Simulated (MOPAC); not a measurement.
Job for MOPAC: PM3 on SiF, 2S+1 = 2, a point of a bond scan (R = 4.371 Å).

```
PM3 1SCF PRECISE CHARGE=0 UHF MS=0.5 THREADS=1
FSi

Si    -0.00000000 1    -0.00000000 1    -0.63347173 1
F      0.00000000 1     0.00000000 1     3.73748321 1
```

Program output:

```
*******************************************************************************
 **                                                                           **
 **                              MOPAC v23.2.5                                **
 **                                                                           **
 *******************************************************************************
 ** MOPAC's Digital Object Identifier: https://doi.org/10.5281/zenodo.6511958 **
 **                                                                           **
 ** Please cite the open-source release paper for use of this MOPAC version:  **
 ** J. E. Moussa and J. J. P. Stewart (2026)                                  **
 ** MOPAC: An open-source semiempirical molecular orbital program             **
 ** J. Open Source Softw., 11(119), 8025, https://doi.org/10.21105/joss.08025 **
 *******************************************************************************

                              PM3 CALCULATION RESULTS

 *******************************************************************************
 *  PM3        - The PM3 Hamiltonian to be used
 *  UHF        - UNRESTRICTED HARTREE-FOCK CALCULATION
 *
 *
 *
 *                 CHARGE ON SYSTEM = 0
 *
 *
 *
 *  MS=        - IN MECI, MAGNETIC COMPONENT OF SPIN =  0.5
 *  PRECISE    - TIGHTER CRITERIA TO BE USED
 *  1SCF       - DO 1 SCF AND THEN STOP
 *  THREADS=1  - MULTI-THREADING NOT USED
 *  T=         - A TIME OF 172800.0 SECONDS REQUESTED
 *  DUMP=N     - RESTART FILE WRITTEN EVERY 7200.0 SECONDS REQUESTED
 *******************************************************************************
PM3 1SCF PRECISE CHARGE=0 UHF MS=0.5 THREADS=1
 FSi

   ATOM   CHEMICAL          X               Y               Z
  NUMBER   SYMBOL      (ANGSTROMS)     (ANGSTROMS)     (ANGSTROMS)

     1      Si         -0.00000000  *  -0.00000000  *  -0.63347173  *
     2       F          0.00000000  *   0.00000000  *   3.73748321  *



          CARTESIAN COORDINATES

    NO.       ATOM           X           Y           Z

     1        Si         -0.0000     -0.0000     -0.6335
     2         F          0.0000      0.0000      3.7375

  F: (PM3): J. J. P. STEWART, J. COMP. CHEM. 10, 209 (1989).
 Si: (PM3): J. J. P. STEWART, J. COMP. CHEM. 10, 209 (1989).

           Empirical Formula: Si F  =     2 atoms



      MOLECULAR POINT GROUP   :   C*v


          UHF CALCULATION, NO. OF ALPHA ELECTRONS =    6
                           NO. OF BETA  ELECTRONS =    5

 -------------------------------------------------------------------------------
 PM3 1SCF PRECISE CHARGE=0 UHF MS=0.5 THREADS=1
 FSi



     1SCF WAS SPECIFIED, SO BFGS WAS NOT USED
     SCF FIELD WAS ACHIEVED


                              PM3 CALCULATION
                                                       MOPAC v23.2.5 Linux




          FINAL HEAT OF FORMATION =        172.64950 KCAL/MOL =     722.36551 KJ/MOL


          COSMO AREA              =        108.53 SQUARE ANGSTROMS
          COSMO VOLUME            =         87.53 CUBIC ANGSTROMS

          IONIZATION POTENTIAL    =          7.218446 EV
          ALPHA SOMO LUMO (EV)    =         -7.218 -4.295
          BETA  SOMO LUMO (EV)    =         -9.457 -2.611
          NO. OF ALPHA ELECTRONS  =          6
          NO. OF BETA  ELECTRONS  =          5
          MOLECULAR WEIGHT        =         47.0839         POINT GROUP:  C*v

          MOLECULAR DIMENSIONS (Angstroms)

            Atom       Atom       Distance
            F     2   Si     1     4.37095
            F     2   Si     1     0.00000
           Si     1    F     2     0.00000


          SCF CALCULATIONS        =          1





   ATOM   CHEMICAL          X               Y               Z
  NUMBER   SYMBOL      (ANGSTROMS)     (ANGSTROMS)     (ANGSTROMS)

     1      Si         -0.00000000  *  -0.00000000  *  -0.63347173  *
     2       F          0.00000000  *   0.00000000  *   3.73748321  *

                             CARTESIAN COORDINATES

   1   Si       -0.000000000    -0.000000000    -0.633471730
   2    F        0.000000000     0.000000000     3.737483210


           Empirical Formula: Si F  =     2 atoms



      MOLECULAR POINT GROUP   :   C*v


          ALPHA EIGENVALUES
 -13.31831 -12.94023  -9.39179  -8.23946  -7.21848  -7.21845  -4.29500  -4.29500


           BETA EIGENVALUES
 -13.59468 -11.67916  -9.52805  -9.52805  -9.45705  -2.61068  -2.61068  -1.17865


              NET ATOMIC CHARGES AND DIPOLE CONTRIBUTIONS

  ATOM NO.   TYPE          CHARGE      No. of ELECS.   s-Pop       p-Pop
    1         Si           0.617610        3.3824     1.99748     1.38491
    2          F          -0.617610        7.6176     1.99997     5.61764
 DIPOLE           X         Y         Z       TOTAL
 POINT-CHG.     0.000     0.000   -12.966    12.966
 HYBRID         0.000     0.000     0.334     0.334
 SUM            0.000     0.000   -12.632    12.632


          ATOMIC ORBITAL ELECTRON POPULATIONS

     Atom    s        px        py        pz
    1 Si   1.99748   0.19100   0.19100   1.00291
    2  F   1.99997   1.80900   1.80900   1.99964


                    (SZ)    =    0.500000
                    (S**2)  =    1.127424


          ATOMIC ORBITAL SPIN POPULATIONS

    Atom   Total    s     px     py     pz
         Atomic
    1 Si  1.3816  0.003  0.191  0.191  0.997
    2  F -0.3816  0.000 -0.191 -0.191  0.000

 **********************
 *                    *
 * JOB ENDED NORMALLY *
 *                    *
 **********************




 == MOPAC DONE ==
```

The run finished. Its determinant has ⟨S²⟩ = 1.13, a mixture of spin states.

Cost: roughly 0.020 core-seconds.
